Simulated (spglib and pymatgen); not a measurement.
# GdGa3: one structure

```cif
data_Ga6Gd2
_chemical_formula_sum 'Gd2 Ga6'
_space_group_name_H-M_alt 'P63/mmc'
_space_group_IT_number 194
_space_group_name_Hall '-P 6c 2c'
_cell_length_a 6.32750
_cell_length_b 6.32750
_cell_length_c 4.49592
_cell_angle_alpha 90.000
_cell_angle_beta 90.000
_cell_angle_gamma 120.000
loop_
_atom_site_label
_atom_site_type_symbol
_atom_site_symmetry_multiplicity
_atom_site_Wyckoff_symbol
_atom_site_fract_x
_atom_site_fract_y
_atom_site_fract_z
_atom_site_occupancy
Gd1 Gd 2 d 0.66667 0.33333 0.25000 1
Ga1 Ga 6 h 0.14375 0.28750 0.25000 1
```

Task: Compute the powder pattern for Co Kα radiation (λ = 1.79026 Å).

Result: Simulated powder pattern, Co Kα, λ = 1.79026 Å (kinematic, ideal powder, no thermal factors, no anomalous dispersion; the 30 strongest lines at most, above 1 %, up to 2θ = 90°):

| 2θ (°) | I/Imax (%) | hkl |
|---|---|---|
| 29.85 | 25 | (1 0 -1 1) |
| 32.87 | 11 | (1 1 -2 0) |
| 38.14 | 26 | (2 0 -2 0) |
| 44.99 | 100 | (2 0 -2 1) |
| 46.93 | 22 | (0002) |
| 51.21 | 9.0 | (2 1 -3 0) |
| 56.83 | 1.6 | (2 1 -3 1) |
| 58.48 | 4.5 | (1 1 -2 2) |
| 58.69 | 1.2 | (3 0 -3 0) |
| 62.00 | 13 | (2 0 -2 2) |
| 63.87 | 5.1 | (3 0 -3 1) |
| 68.92 | 16 | (2 2 -4 0) |
| 71.98 | 6.7 | (2 1 -3 2) |
| 76.52 | 1.9 | (1 0 -1 3) |
| 76.88 | 7.8 | (3 1 -4 1) |
| 78.31 | 1.1 | (3 0 -3 2) |
| 81.60 | 2.6 | (4 0 -4 0) |
| 85.81 | 16 | (2 0 -2 3) |
| 86.17 | 12 | (4 0 -4 1) |
| 87.57 | 17 | (2 2 -4 2) |

Coordinates from mp-865386 of the Materials Project (computed, not measured). By spglib and pymatgen, symprec 0.01 Å.
